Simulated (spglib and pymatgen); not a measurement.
Sc₂Si₂Pt₃ structure problem

An unreduced description of a crystal follows.

```yaml
crystal:
  lattice:
    - [-6.38245, 0.00000, 4.05318]
    - [0.00000, 0.00000, 4.05318]
    - [6.38245, 8.68988, 4.05318]
  atoms:
    - { symbol: Pt, position: [0.08890, 0.94600, 0.16053] }
    - { symbol: Pt, position: [0.69232, 0.43066, 0.57245] }
    - { symbol: Pt, position: [0.86848, 0.57834, 0.24861] }
    - { symbol: Pt, position: [0.30932, 0.31366, 0.07245] }
    - { symbol: Pt, position: [0.08890, 0.44600, 0.66053] }
    - { symbol: Pt, position: [0.48548, 0.46134, 0.74861] }
    - { symbol: Sc, position: [0.64947, 0.21591, 0.33005] }
    - { symbol: Sc, position: [0.86737, 0.49801, 0.83005] }
    - { symbol: Sc, position: [0.31043, 0.39399, 0.49101] }
    - { symbol: Sc, position: [0.52833, 0.67609, 0.99101] }
    - { symbol: Si, position: [0.31255, 0.07315, 0.30973] }
    - { symbol: Si, position: [0.16365, 0.72205, 0.80973] }
    - { symbol: Si, position: [0.01415, 0.16995, 0.51133] }
    - { symbol: Si, position: [0.86525, 0.81885, 0.01133] }
```

Question: Find the space group, the conventional cell and the occupied Wyckoff positions.

Answer: Orthorhombic, point group mmm, Pearson symbol oP14; the primitive cell holds 14 atoms. Sites, in one of the equivalent choices of origin:

Space group Pbam (No. 55); a = 6.382 Å, b = 8.690 Å, c = 4.053 Å, α = β = γ = 90.00°

```csv
atom,site,symmetry,x,y,z
Sc,4g,..m,0.3910,0.1695,0.0000
Si,4h,..m,0.0745,0.1492,0.5000
Pt,4h,..m,0.1915,0.4119,0.5000
Pt,2a,..2/m,0.0000,0.0000,0.0000
```

Structure: Materials Project mp-1104406, relaxed with DFT. Worked out with spglib and pymatgen to 0.01 Å.
